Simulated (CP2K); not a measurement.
Two runs for the C K edge of methylthiooxirane. Run A: CP2K XAS_TDP, all-electron GAPW, PBEh(45%), aug-cc-pVDZ, TDA, no relativity. Run B differs in one setting.

First lines with a strength over 0.0015. A:

```
                        atom  energy (eV)  states  strength, one atom
    C1 (bonded to S and 3 H)       283.88       1              0.0333
                                   284.56       1              0.0144
                                   285.21       1              0.0220
                                   285.30       1              0.0223
                                   286.03       1              0.0018
C3 (bonded to C, O, S and H)       285.19       1              0.0421
                                   285.95       1              0.0503
                                   286.33       1              0.0118
                                   286.73       1              0.0110
                                   287.56       1              0.0023
 C4 (bonded to C, O and 2 H)       284.51       1              0.0469
                                   285.53       1              0.0099
                                   285.78       1              0.0137
                                   286.08       1              0.0169
                                   286.62       1              0.0038
```

B:

```
                        atom  energy (eV)  states  strength, one atom
    C1 (bonded to S and 3 H)       289.85       1              0.0327
                                   290.53       1              0.0141
                                   291.18       1              0.0215
                                   291.27       1              0.0219
                                   292.00       1              0.0017
C3 (bonded to C, O, S and H)       290.77       1              0.0413
                                   291.52       1              0.0493
                                   291.90       1              0.0116
                                   292.30       1              0.0108
                                   293.13       1              0.0023
 C4 (bonded to C, O and 2 H)       290.74       1              0.0459
                                   291.75       1              0.0097
                                   292.00       1              0.0135
                                   292.30       1              0.0166
                                   292.85       1              0.0037
```

**Question.** Which was it: the basis, the functional, GW2X switched on, scalar relativity switched on?

GW2X switched on. GW2X shifts an atom's lines together and keeps their spacings. Against PBEh(45%) in aug-cc-pVDZ, the leading lines move by +5.97 eV (C1, to 289.85), +5.58 eV (C3, to 290.77) and +6.23 eV (C4, to 290.74).

Wall times in the study that this comes from, which may hold more runs than are used here (CP2K, core-level spectrum, PBEh(45%), all-electron, C3H6OS, 11 atoms, basis aug-cc-pVDZ): 2 runs, 29 to 72 s each, on 2 threads of Arm Neoverse V2, shared host.

[Banner, clock and machine lines of the logs are left out without a mark of their own.]

[Logs are printed without paths, hosts, clocks, repeated set-up lines and the standing remarks that a program may print on its own settings, such as how far it seeks lower states.]

[Hosts, paths, dates, database ids (printed as entryN), source tags and the programs' standing remarks are cut or masked in the printed files.]
